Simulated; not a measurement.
# S on Ir(111): change of the work function, part 2 of 3

Aim: the work function of Ir(111) at several coverages of S (fcc site), and the dipole that each adsorbate carries.

Plane-wave DFT, PBE, built-in PAW.

So far, work function, upper face (eV): step 2 (the clean slab) 5.49.

## (3) Adsorbate added, k-mesh 6×6×1, coverage 0.25 ML

System of this step: Ir16S (S/Ir(111)). The cell holds 17 atoms: 16 Ir and 1 S. Its edges and angles: a = 5.431 Å, b = 5.431 Å, c = 26.626 Å, α = 90.0°, β = 90.0°, γ = 60.0°. Vacuum lies along c.

The clean slab as it ended is repeated in the plane and the adsorbate is set on one face; the cell's size fixes the coverage, and the k-mesh shrinks with it to keep the sampling density about even. Adsorbate and upper layers relax, since the dipole depends on the height.

Input file input.yaml:

```yaml
crystal:
  lattice:
    - [5.4305800796, 0.0, 0.0]
    - [2.7152900398, 4.7030203062, 0.0]
    - [0.0, 0.0, 26.6258964642]
  atoms:
    - { symbol: Ir, position: [0.0, 0.0, 0.338016788] }
    - { symbol: Ir, position: [0.1666666667, 0.1666666667, 0.4212825303] }
    - { symbol: Ir, position: [0.3333333333, 0.3333333333, 0.5044513407] }
    - { symbol: Ir, position: [0.0, 0.0, 0.5872208998] }
    - { symbol: Ir, position: [0.0, 0.5, 0.338016788] }
    - { symbol: Ir, position: [0.1666666667, 0.6666666667, 0.4212825303] }
    - { symbol: Ir, position: [0.3333333333, 0.8333333333, 0.5044513407] }
    - { symbol: Ir, position: [0.0, 0.5, 0.5872208998] }
    - { symbol: Ir, position: [0.5, 0.0, 0.338016788] }
    - { symbol: Ir, position: [0.6666666667, 0.1666666667, 0.4212825303] }
    - { symbol: Ir, position: [0.8333333333, 0.3333333333, 0.5044513407] }
    - { symbol: Ir, position: [0.5, 0.0, 0.5872208998] }
    - { symbol: Ir, position: [0.5, 0.5, 0.338016788] }
    - { symbol: Ir, position: [0.6666666667, 0.6666666667, 0.4212825303] }
    - { symbol: Ir, position: [0.8333333333, 0.8333333333, 0.5044513407] }
    - { symbol: Ir, position: [0.5, 0.5, 0.5872208998] }
    - { symbol: S, position: [0.1666666667, 0.1666666667, 0.661983212] }
kpoints:
  mp_grid: { grid: [6, 6, 1] }
hamiltonian:
  xc: pbe
scf:
  occupations: { method: fermi_dirac, width: 0.1 }
  convergence: { dr2_threshold: 1.0e-08 }
efield:
  axis: 3
  dipole_correction: true
  ramp_position: 0.97
  ramp_width: 0.06
relax:
  f_tol: 0.02
  max_steps: 60
  constraints: [{ sites: [0, 1, 4, 5, 8, 9, 12, 13] }]
output:
  dos: { projected: true, e_range: [-8, 4] }
  write_potential: true
  write_density: true
  volumetric_format: npy
  elf: true
```

Run with:

```console
$ dft run input.yaml --threads 4 --pin off --max-ram 6144MiB --backend cpu --events-out ev --progress --plain --runs-dir out
```

Numbers of over 12 decimals in the logs are rounded to 6 here.

The log of the run:

```text
[...]
Crystal: 17 atoms, lattice volume = 680.029 Å³
Basis set: ecut = 420 eV, 13271 PW (Γ), exchange–correlation on 80×80×360 points (8 copies of the dense FFT grid, shifted against one another)
Bands: 167, of which v1, the nominal top of the filled ones, is band 139 counted from 1 (138 counted from 0)
Symmetry: 6 space group operations
[...]
k-points: 7 of 36 (time reversal used)
[...]
SCF iter   1: F=—  HF=-191861.816110 eV  |F-HF|=—  |Δ(HF+E_count)|=         —  Δρ=8.14e-3  dr2=4.42e0  ethr=1.77e-3  p=0.074 e·Å  D=1.97e-2 V/Å  ΔV_dip=-0.53 eV  dr2_dipole=1.00e0  V_vac-E_F(+/−)=4.73/5.26 eV  ⟨swp⟩=7.9  Hψ=5032  notcnv=0  defer=22
[...]
SCF iter  10: F=-191861.718250 eV  HF=-191861.718250 eV  |F-HF|=2.86e-8  |Δ(HF+E_count)|=   1.10e-7  Δρ=6.19e-7  dr2=3.54e-9  ethr=3.60e-12  p=0.034 e·Å  D=9.13e-3 V/Å  ΔV_dip=-0.24 eV  dr2_dipole=1.11e-11  V_vac-E_F(+/−)=5.27/5.51 eV  ⟨swp⟩=17.0  Hψ=9256  notcnv=0
SCF 1 converged in 10 iterations: F = -191861.718250 eV  dr2 = 3.54e-9
[...]
relax step   1: F+E_penalty+E_count = -191861.71825040 eV  Δ(F+E_penalty+E_count) = +0.000e0 eV  max|allowed force component| = 2.888e0 eV/Å  Δτ_max = 0.0000 Å  (10 SCF iters, accepted)
[...]
SCF iter  10: F=-191862.194216 eV  HF=-191862.194216 eV  |F-HF|=1.39e-8  |Δ(HF+E_count)|=   5.21e-8  Δρ=4.42e-7  dr2=2.63e-9  ethr=3.60e-12  p=0.058 e·Å  D=1.54e-2 V/Å  ΔV_dip=-0.41 eV  dr2_dipole=1.72e-12  V_vac-E_F(+/−)=5.10/5.51 eV  ⟨swp⟩=15.9  Hψ=8738  notcnv=0
SCF 2 converged in 10 iterations: F = -191862.194216 eV  dr2 = 2.63e-9
[...]
relax step   2: F+E_penalty+E_count = -191862.19421586 eV  Δ(F+E_penalty+E_count) = -4.760e-1 eV  max|allowed force component| = 6.993e-1 eV/Å  Δτ_max = 0.1949 Å  (10 SCF iters, accepted)
SCF iter   1: F=—  HF=-191862.244548 eV  |F-HF|=—  |Δ(HF+E_count)|=         —  Δρ=2.30e-3  dr2=4.07e-2  ethr=2.56e-4  p=0.058 e·Å  D=1.54e-2 V/Å  ΔV_dip=-0.41 eV  dr2_dipole=2.74e-4  V_vac-E_F(+/−)=5.11/5.52 eV  ⟨swp⟩=3.7  Hψ=2365  notcnv=0  defer=32
[...]
SCF iter   9: F=-191862.236650 eV  HF=-191862.236650 eV  |F-HF|=1.14e-8  |Δ(HF+E_count)|=   6.67e-8  Δρ=4.13e-7  dr2=3.17e-9  ethr=3.60e-12  p=0.065 e·Å  D=1.73e-2 V/Å  ΔV_dip=-0.46 eV  dr2_dipole=3.59e-10  V_vac-E_F(+/−)=5.04/5.50 eV  ⟨swp⟩=16.1  Hψ=8861  notcnv=0
SCF 3 converged in 9 iterations: F = -191862.236650 eV  dr2 = 3.17e-9
relax step   3: F+E_penalty+E_count = -191862.23664962 eV  Δ(F+E_penalty+E_count) = -4.243e-2 eV  max|allowed force component| = 1.400e-1 eV/Å  Δτ_max = 0.0775 Å  (9 SCF iters, accepted)
[...]
relax step   4: F+E_penalty+E_count = -191862.23866789 eV  Δ(F+E_penalty+E_count) = -2.018e-3 eV  max|allowed force component| = 2.367e-2 eV/Å  Δτ_max = 0.0154 Å  (8 SCF iters, accepted)
SCF iter   1: F=—  HF=-191862.238276 eV  |F-HF|=—  |Δ(HF+E_count)|=         —  Δρ=2.75e-4  dr2=9.12e-4  ethr=1.31e-6  p=0.065 e·Å  D=1.73e-2 V/Å  ΔV_dip=-0.46 eV  dr2_dipole=2.72e-4  V_vac-E_F(+/−)=5.04/5.50 eV  ⟨swp⟩=3.0  Hψ=2446  notcnv=0  defer=12
[...]
SCF iter   7: F=-191862.238839 eV  HF=-191862.238839 eV  |F-HF|=1.33e-8  |Δ(HF+E_count)|=   6.21e-8  Δρ=3.12e-7  dr2=1.02e-9  ethr=3.60e-12  p=0.065 e·Å  D=1.72e-2 V/Å  ΔV_dip=-0.46 eV  dr2_dipole=1.04e-11  V_vac-E_F(+/−)=5.04/5.50 eV  ⟨swp⟩=13.9  Hψ=8947  notcnv=0
SCF 5 converged in 7 iterations: F = -191862.238839 eV  dr2 = 1.02e-9
relax step   5: F+E_penalty+E_count = -191862.23883885 eV  Δ(F+E_penalty+E_count) = -1.710e-4 eV  max|allowed force component| = 1.629e-2 eV/Å  Δτ_max = 0.0060 Å  (7 SCF iters, accepted)
NSCF: frozen V_eff on 7 k-points
[...]
SCF converged after 7 iterations
Free energy (F): -191862.238839 eV
[...]
Internal energy: -191861.651381 eV  (E = F + TS)
E sigma→0 (E₀):  -191861.945110 eV
Entropy (-TS):   -0.587458 eV (-34.556 meV/atom)
Fermi energy:    5.381871 eV
Dipole field:    D = 0.017218 V/Å  (p = 0.064707 e·Å, saw-weighted, corrected)
Work function:   Φ+ = 5.0433 eV   Φ− = 5.5017 eV
[...]
--- Forces (eV/Å), atoms counted from 1 ---
  atom   1  Ir    -0.02221006    -0.01282298     0.11405717
  atom   2  Ir     0.00000000    -0.00000000     0.05116605
  atom   3  Ir     0.00230003     0.00132792    -0.00806099
  atom   4  Ir     0.01309585     0.00756089     0.00684029
  atom   5  Ir     0.00000000     0.02564597     0.11405717
  atom   6  Ir     0.05576509    -0.03219599    -0.21967337
  atom   7  Ir     0.00000000    -0.00265584    -0.00806099
  atom   8  Ir    -0.00000000    -0.01512178     0.00684029
  atom   9  Ir     0.02221006    -0.01282298     0.11405717
  atom  10  Ir    -0.00000000     0.06439198    -0.21967337
  atom  11  Ir    -0.00230003     0.00132792    -0.00806099
  atom  12  Ir    -0.01309585     0.00756089     0.00684029
  atom  13  Ir     0.00000000    -0.00000000     0.27016426
  atom  14  Ir    -0.05576509    -0.03219599    -0.21967337
  atom  15  Ir    -0.00000000    -0.00000000    -0.01629265
  atom  16  Ir    -0.00000000     0.00000000     0.00562399
  atom  17  S      0.00000000     0.00000000     0.00985038
  max |Σ_I F_I| component: 1.32e-6 eV/Å
--- Band table (eV; the first three rows and the last of 7) ---
  k-point 0: bands = [... 135 lower, 5.9316, 6.0317, 6.0317, 6.1009, 6.1009, 6.3665, 6.3959, 6.3959, ... 24 higher]
  k-point 1: bands = [... 135 lower, 5.6525, 5.7289, 5.8163, 5.8774, 5.9033, 5.9801, 6.0106, 6.0882, ... 24 higher]
  k-point 2: bands = [... 135 lower, 4.8496, 4.9635, 5.0880, 5.1358, 5.3219, 5.4002, 5.4822, 5.5306, ... 24 higher]
  k-point 6: bands = [... 135 lower, 4.8982, 5.0538, 5.0880, 5.1038, 5.2326, 5.3936, 5.4224, 5.5225, ... 24 higher]
--- Relaxed structure (5 steps of the walk, 5 accepted, 0 SCFs on fresh bases) ---
  F+E_penalty+E_count = -191862.23883885 eV   max|allowed force component| = 1.629e-2 eV/Å
  atoms:
    - { symbol: Ir, position: [-1.795949010449182e-17, -1.7959490104491818e-17, 0.338016788] }
    - { symbol: Ir, position: [0.166667, 0.166667, 0.4212825303] }
    - { symbol: Ir, position: [0.333247, 0.333247, 0.504740] }
    - { symbol: Ir, position: [-0.00346122, -0.00346122, 0.589351] }
    - { symbol: Ir, position: [2.7755575615628914e-17, 0.500000, 0.338016788] }
    - { symbol: Ir, position: [0.166667, 0.666667, 0.4212825303] }
    - { symbol: Ir, position: [0.333247, 0.833506, 0.504740] }
    - { symbol: Ir, position: [-0.00346122, 0.506922, 0.589351] }
    - { symbol: Ir, position: [0.500000, -1.7959490104491818e-17, 0.338016788] }
    - { symbol: Ir, position: [0.666667, 0.166667, 0.4212825303] }
    - { symbol: Ir, position: [0.833506, 0.333247, 0.504740] }
    - { symbol: Ir, position: [0.506922, -0.00346122, 0.589351] }
    - { symbol: Ir, position: [0.5, 0.500000, 0.338016788] }
    - { symbol: Ir, position: [0.666667, 0.666667, 0.4212825303] }
    - { symbol: Ir, position: [0.833333, 0.833333, 0.504501] }
    - { symbol: Ir, position: [0.5, 0.500000, 0.587029] }
    - { symbol: S, position: [0.166667, 0.166667, 0.652105] }
```

Run time: 2.1 min. Hardware: 4 threads of Arm Neoverse V1, shared host; peak memory 2.7 GiB.

The steps of the relaxation:

| step | energy less that of the first step (eV) | largest force component (eV/Å) |
| --- | --- | --- |
| 1 | 0.0000 | 2.8877 |
| 2 | -0.4760 | 0.6993 |
| 3 | -0.5184 | 0.1400 |
| 4 | -0.5204 | 0.0237 |
| 5 | -0.5206 | 0.0163 |

Forces are held to the 6 operations that the run works with; a distortion that breaks them can't arise in this run.

The atoms that moved most (Å):

| atom | dx | dy | dz | length |
| --- | --- | --- | --- | --- |
| S17 | 0.000 | 0.000 | -0.263 | 0.263 |
| Ir4 | -0.028 | -0.016 | 0.057 | 0.065 |
| Ir8 | 0.000 | 0.033 | 0.057 | 0.065 |
| Ir12 | 0.028 | -0.016 | 0.057 | 0.065 |
| Ir11 | 0.001 | 0.000 | 0.008 | 0.008 |
| Ir7 | 0.000 | 0.001 | 0.008 | 0.008 |
| Ir3 | -0.001 | 0.000 | 0.008 | 0.008 |
| Ir16 | 0.000 | 0.000 | -0.005 | 0.005 |

Final coordinates:

```xyz
17
Lattice="5.4306 0.0000 0.0000 2.7153 4.7030 0.0000 0.0000 0.0000 26.6259" Properties=species:S:1:pos:R:3
Ir    0.0000    0.0000    9.0000
Ir    1.3576    0.7838   11.2170
Ir    2.7146    1.5673   13.4392
Ir   -0.0282   -0.0163   15.6920
Ir    1.3576    2.3515    9.0000
Ir    2.7153    3.1353   11.2170
Ir    4.0729    3.9200   13.4392
Ir    1.3576    2.3841   15.6920
Ir    2.7153    0.0000    9.0000
Ir    4.0729    0.7838   11.2170
Ir    5.4313    1.5673   13.4392
Ir    2.7435   -0.0163   15.6920
Ir    4.0729    2.3515    9.0000
Ir    5.4306    3.1353   11.2170
Ir    6.7882    3.9192   13.4328
Ir    4.0729    2.3515   15.6302
S     1.3576    0.7838   17.3629
```

Numbers from this step:

* energy at zero smearing: -191861.9451 eV
* work function, upper face: 5.043 eV
* work function, lower face: 5.502 eV
* dipole along the normal: 0.06471 e·Å
* step between the vacuum levels: -0.4584 eV

Running mean over 2.217 Å of the planar mean; the ramp of the sawtooth is left out. Electron's electrostatic potential energy less the Fermi level against z:

| z (Å) | electron's electrostatic potential energy less the Fermi level (eV) |
| --- | --- |
| 3.5 | 5.50 |
| 4.0 | 5.50 |
| 4.5 | 5.50 |
| 5.0 | 5.50 |
| 5.5 | 5.48 |
| 6.0 | 5.42 |
| 6.5 | 5.20 |
| 7.0 | 4.27 |
| 7.5 | 0.790 |
| 8.0 | -5.50 |
| 8.5 | -10.8 |
| 9.0 | -12.7 |
| 9.5 | -13.1 |
| 10.0 | -13.3 |
| 10.5 | -13.4 |
| 11.0 | -13.5 |
| 11.5 | -13.5 |
| 12.0 | -13.5 |
| 12.5 | -13.5 |
| 13.0 | -13.5 |
| 13.5 | -13.5 |
| 14.0 | -13.3 |
| 14.5 | -13.1 |
| 15.0 | -13.1 |
| 15.5 | -13.2 |
| 16.0 | -12.8 |
| 16.5 | -9.62 |
| 17.0 | -3.89 |
| 17.5 | 0.640 |
| 18.0 | 2.47 |
| 18.5 | 3.65 |
| 19.0 | 4.57 |
| 19.5 | 4.95 |
| 20.0 | 5.02 |
| 20.5 | 5.04 |
| 21.0 | 5.04 |
| 21.5 | 5.04 |
| 22.0 | 5.04 |
| 22.5 | 5.04 |
| 23.0 | 5.04 |
| 23.5 | 5.04 |

The density of states has structure finer than the step of the table below, so its rows give means over 0.25 eV, whole bins alone (the curve runs from -8 to 1.98 eV). Peaks (eV: height): -3.910: 38.5, -3.430: 42.2, -3.040: 38.2, -2.950: 46.5, -2.110: 49.8, -1.980: 43.2, -1.230: 51.1.

Density of states against energy, zero at the Fermi level; means over each step:

| energy (eV) | density of states (states/eV a cell) |
| --- | --- |
| -7.75 | 3.28 |
| -7.50 | 10.4 |
| -7.25 | 12.0 |
| -7.00 | 13.4 |
| -6.75 | 17.9 |
| -6.50 | 18.6 |
| -6.25 | 21.1 |
| -6.00 | 15.0 |
| -5.75 | 14.1 |
| -5.50 | 17.6 |
| -5.25 | 15.8 |
| -5.00 | 19.1 |
| -4.75 | 18.2 |
| -4.50 | 17.1 |
| -4.25 | 17.8 |
| -4.00 | 22.7 |
| -3.75 | 21.3 |
| -3.50 | 29.5 |
| -3.25 | 27.4 |
| -3.00 | 31.1 |
| -2.75 | 16.5 |
| -2.50 | 14.9 |
| -2.25 | 17.2 |
| -2.00 | 25.0 |
| -1.75 | 18.4 |
| -1.50 | 15.2 |
| -1.25 | 22.5 |
| -1.00 | 19.3 |
| -0.75 | 20.6 |
| -0.50 | 19.9 |
| -0.25 | 15.4 |
| 0.00 | 18.5 |
| 0.25 | 18.3 |
| 0.50 | 22.7 |
| 0.75 | 21.1 |
| 1.00 | 20.2 |
| 1.25 | 12.8 |
| 1.50 | 11.8 |
| 1.75 | 5.36 |

Projected DOS per atom over height of the atomic layer and energy from the Fermi level. Layers: Ir4 Ir4 Ir4 Ir4 S from below.

Values in states/eV, 22 rows by 5 columns, each cell a mean:
```
0.39 0.23 0.17 0.21 0.32
0.70 0.63 0.80 1.03 0.73
1.01 1.48 1.39 1.02 0.49
1.39 1.40 1.23 0.95 0.24
1.36 0.87 0.91 1.08 0.34
1.32 1.04 0.90 1.25 0.33
1.46 0.95 0.91 1.31 0.26
1.28 0.79 1.05 1.25 0.35
1.55 1.00 1.12 1.22 0.48
1.23 0.81 0.78 1.24 0.50
1.65 0.93 0.91 1.12 0.52
2.23 1.55 1.56 1.77 0.55
1.40 1.46 1.46 1.41 0.46
0.97 1.20 1.23 1.24 0.73
0.85 1.14 1.28 0.93 0.97
0.96 1.03 1.13 1.12 1.20
0.82 0.92 0.80 1.17 1.07
0.89 1.16 1.01 0.73 0.62
0.88 1.52 1.36 0.97 0.67
0.48 1.24 1.25 0.78 0.47
0.35 0.96 0.98 0.49 0.27
0.16 0.39 0.40 0.26 0.16
```
Columns: height of the atomic layer (Å) from 9 to 17.4 (not evenly spaced); rows upwards: energy from the Fermi level (eV) from -7.96 to 1.95.

ELF in the ca plane at fractional y = 0.167, with atoms of Ir and S within 0.2 Å of it. It is the smooth field of the valence electrons, not physical close to the nuclei.

Ten even steps from '0' (0.00) to '9' (0.93), each cell a mean:
```
34432223333234432333433466654200000000000000
34432223333334433334443222211000000000000000
33323335543333332223333210000000000000000000
33333366663333322223333210000000000000000000
33333365464233321123333210000000000000000000
33333357663333322223333210000000000000000000
33333334433333332233333211000000000000000000
34432223333234433334443233221000000000000000
34432223333234432333433467764210000000000000
33323335543333332222224788987420000000000000
33333366663333322122236745998631000000000000
33333365564233321122236502999731000000000000
33333357663333322222236756998631000000000000
33333334433323332223334788987420000000000000
```
Columns run along c (16.0 Å, from fractional 0.32 to 0.92 of the cell), rows up along a (5.4 Å). Atoms in or near the plane, at fractional coordinates: Ir at (0.42, 0.17), Ir at (0.42, 0.67), S at (0.65, 0.17).

Valence density in the ca plane at fractional y = 0.167, with atoms of Ir and S within 0.2 Å of it. It is the smooth field of the valence electrons, not physical close to the nuclei.

Ten steps, logarithmic in the rise over the least value, from '0' (0.0 e/Å³) to '9' (8.8 e/Å³), each cell a mean:
```
56653334433356654346654332210000000000000000
56653334433346654346654211000000000000000000
44443357764345543334543210000000000000000000
33333479985333332233332100000000000000000000
23333589996333322223332100000000000000000000
33333479985333332233432100000000000000000000
45543356654345543345543210000000000000000000
56653334433356654346654221000000000000000000
56653334433346654345654333210000000000000000
44443357764345543334444455421000000000000000
33333479985333332223334555542000000000000000
23333589996333322223334534542000000000000000
33333479985333332223344555531000000000000000
45543356654345543334544454321000000000000000
```
Columns run along c (16.0 Å, from fractional 0.32 to 0.92 of the cell), rows up along a (5.4 Å). Atoms in or near the plane, at fractional coordinates: Ir at (0.42, 0.17), Ir at (0.42, 0.67), S at (0.65, 0.17).

Electrostatic potential energy in the ca plane at fractional y = 0.167, with atoms of Ir and S within 0.2 Å of it. With pseudopotentials it is smooth inside the atoms' cores, unlike the true potential.

Values in eV, 8 rows by 16 columns, each cell a mean:
```
-19  -4   2   3  -7 -18  -1 -20   3   8  10  11  11  11  11  11
 -4   1 -20 -17   0  -4   3  -5   7  10  10  11  11  11  11  11
  6   3 -38 -34   4   5   7   5   9  11  11  11  11  11  11  11
 -3   1 -22 -19   1  -2   4  -4   7  10  10  11  11  11  11  11
-19  -4   2   3  -7 -18  -1 -20   3   8  10  11  11  11  11  11
 -4   1 -20 -17   0  -4   4  -4  -9 -10   9  10  11  11  11  11
  6   3 -38 -34   4   5   7   4 -22 -24   8  10  11  11  11  11
 -3   1 -22 -19   1  -2   4  -4 -11 -12   9  10  11  11  11  11
```
Columns run along c (16.0 Å, from fractional 0.32 to 0.92 of the cell; values clipped at the 3rd and 97th percentile), rows up along a (5.4 Å). Atoms in or near the plane, at fractional coordinates: Ir at (0.42, 0.17), Ir at (0.42, 0.67), S at (0.65, 0.17).

The relaxation took 5 steps and lowered the energy by 0.52 eV; the largest force on the free atoms ends at 0.016 eV/Å.

By hand: a sheet of dipoles makes a step −p/(ε₀A) in the electron's potential. With e/ε₀ = 180.95 V·Å, p = 0.06471 e·Å and A = 25.54 Å², that is −180.95 × (0.06471) / 25.54 = -0.458 eV, and the two vacuum levels of the run differ by -0.458 eV.

The covered face has 5.04 eV, -0.44 eV against the clean one; the bare back face has moved by +0.01 eV, a measure of how thin the slab is.

(Part 2 of 3 ends here.)

[Logs are printed without paths, hosts, clocks, repeated set-up lines and the standing remarks that a program may print on its own settings, such as how far it seeks lower states.]

[Hosts, paths, dates, database ids (printed as entryN), source tags and the programs' standing remarks are cut or masked in the printed files.]

[Maps of the electrostatic potential energy from the program leave out the sawtooth potential of an applied field or a dipole correction, so their vacuum need not be flat; planar profiles and work functions include it.]

[The density of states shown here was stored with 400 of the rows of the run's finer table, so its peaks can read low, often by over a quarter, or be missed, and its means over a window can be off by a tenth or more.]
